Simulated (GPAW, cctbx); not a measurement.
## By hand: from a DFT structure factor to an extinction distance in TeAs

TeAs, Fm-3m (no. 225), a = 5.9217 Å, b = 5.9217 Å, c = 5.9217 Å, α = 90.00°, β = 90.00°, γ = 90.00°.

```
atom  mult.    x  y  z
 Te1      4    0  0  0
 As1      4  1/2  0  0
```

The structure was built from the rock-salt structure type, with a starting volume within about 10 % of a database entry's, and then relaxed; it need not be the stable form.

A DFT run (GPAW, PBE, 450 eV, 6×6×6 k-points, Fermi–Dirac width 0.05 eV) gives the static X-ray structure factor of 111 as 66.405 e for the conventional cell; superposed free atoms give 66.593 e. **Problem.** Find the Fourier component V of the crystal potential and the two-beam extinction distance at 80 kV in both cases, then the holographic phase shift per nanometre.

## 1. Geometry

The cell volume is Ω = 207.65 Å³ and d(111) = 3.4189 Å, so g = 1/d = 0.2925 Å⁻¹.

## 2. The nuclei

Electrons feel nuclei as well as electrons, so the nuclear charges are summed with the same phases.

Phase sums Σ exp(2πi h·x), turned so that the total is real and positive: Te +4.000, As -4.000. Then F_Z = 52 × (+4.000) + 33 × (-4.000) = 76.00 e. The electron term has the same sign for this reflection.

## 3. Mott–Bethe

Poisson's equation, term by term, gives V = (e/4πε₀)(F_Z − F)/(πΩg²), with e/4πε₀ = 14.3996 V Å.

The prefactor is 14.3996 × 3.4189²/(π × 207.65) = 0.25801 V per electron. Free atoms: (76.00 − 66.593) × 0.25801 = 2.427 V. Crystal: (76.00 − 66.405) × 0.25801 = 2.476 V. F changes by -0.28 % and V by +2.0 %: the same 0.19 e is measured against F_Z − F = 9.4 e in place of F = 66.6 e.

## 4. Extinction distance

In the two-beam case ξ = 1/(λU) with U = 2γm₀eV/h², that is ξ = 150.41 V Å²/(γλV).

At 80 kV, λ = 0.04176 Å and γ = 1.1566. Free atoms: ξ = 1283 Å. Crystal: ξ = 1258 Å. The thickness fringes go as sin²(πt/ξ), so the two patterns slip by a quarter of a period when t|1/ξ₁ − 1/ξ₀| = 1/4, at t ≈ 1605 nm, thicker than usual samples. Thermal motion, absorption and many-beam coupling, left out here, change a real pattern.

## 5. Phase shift

A slab run (normal [001], unrelaxed) gives a mean inner potential of 16.62 V; free atoms give 16.89 V. The phase shift is φ = C_E V₀ t, with C_E = (2π/λE)(E + m₀c²)/(E + 2m₀c²).

C_E = 10.087 × 10⁻³ rad/(V nm). The shift is 0.1676 rad/nm in the crystal and 0.1704 rad/nm for free atoms. A sample 50 nm thick gives φ = 8.38 rad; read with the free-atom value it would seem 49.2 nm thick.

## 6. Answer

V(111) is 2.48 V against 2.43 V, and ξ is 1258 against 1283 Å. The phase shift is 0.168 rad/nm, and free atoms would misjudge a thickness by -2 %. Limits: static atoms, two beams.

Wall times in the study that this comes from, which may hold more runs than are used here (TeAs), on shared hosts:

| program | run | level | atoms | k-mesh | cutoff | hardware | wall time |
| --- | --- | --- | --- | --- | --- | --- | --- |
| GPAW | relaxation | PBE | 2 | 4×4×4 | 570 eV | 4 MPI ranks of Arm Neoverse V2 | 5.7 s |
| GPAW | SCF and density | PBE | 2 | 6×6×6 | 450 eV | 4 MPI ranks of Arm Neoverse V2 | 3.8 s |
| cctbx | structure factors | – | – | – | – | 1 thread of Arm Neoverse V2 | 0.24 s |
| GPAW | slab of the crystal | PBE | – | 3×3×1 | 450 eV | 4 MPI ranks of Arm Neoverse V2 | 33 s |

Each time is that of one step. Some steps read the files of earlier runs, which need not all be listed here.

[Outputs are excerpts: Python notices, other lines and further rows are left out; steps that failed or that the build refused (PBEsol, TPSS) are not shown.]

[Logs are printed without paths, hosts, clocks, repeated set-up lines and the standing remarks that a program may print on its own settings, such as how far it seeks lower states.]
